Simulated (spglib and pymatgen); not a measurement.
Simulated powder pattern, Co Kα, λ = 1.79026 Å (kinematic, ideal powder, no thermal factors, no anomalous dispersion; the 14 strongest lines at most, above 1 %, up to 2θ = 90°):

| 2θ (°) | I/Imax (%) |
|---|---|
| 20.00 | 87 |
| 28.43 | 100 |
| 35.01 | 44 |
| 40.64 | 22 |
| 45.69 | 72 |
| 50.34 | 60 |
| 58.83 | 12 |
| 62.79 | 20 |
| 66.61 | 25 |
| 70.33 | 15 |
| 73.96 | 7.4 |
| 77.52 | 17 |
| 81.04 | 28 |
| 87.99 | 4.0 |

**Question.** Which structure gives this pattern?
A. Ce3Ga2, P4₂/mnm (No. 136), a = b = 8.3940 Å, c = 7.1907 Å, α = β = γ = 90.00°
B. CeBe13, Fm-3c (No. 226), a = b = c = 10.3101 Å, α = β = γ = 90.00°
C. Ce2Ir7, R-3m, hexagonal axes (No. 166), a = b = 5.3264 Å, c = 39.6142 Å, α = β = 90.00°, γ = 120.00°
D. Ta2Be17, R-3m, hexagonal axes (No. 166), a = b = 7.3549 Å, c = 10.7015 Å, α = β = 90.00°, γ = 120.00°

**Answer.** B, CeBe13, Fm-3c (No. 226), a = b = c = 10.3101 Å, α = β = γ = 90.00°

Other candidates: Ta2Be17, DFT-relaxed, Materials Project mp-1189402; Ce3Ga2, DFT-relaxed, Materials Project mp-1106087; Ce2Ir7, DFT-relaxed, Materials Project mp-1190097.

Structure: Materials Project mp-457, relaxed with DFT. Worked out with spglib and pymatgen to 0.01 Å.
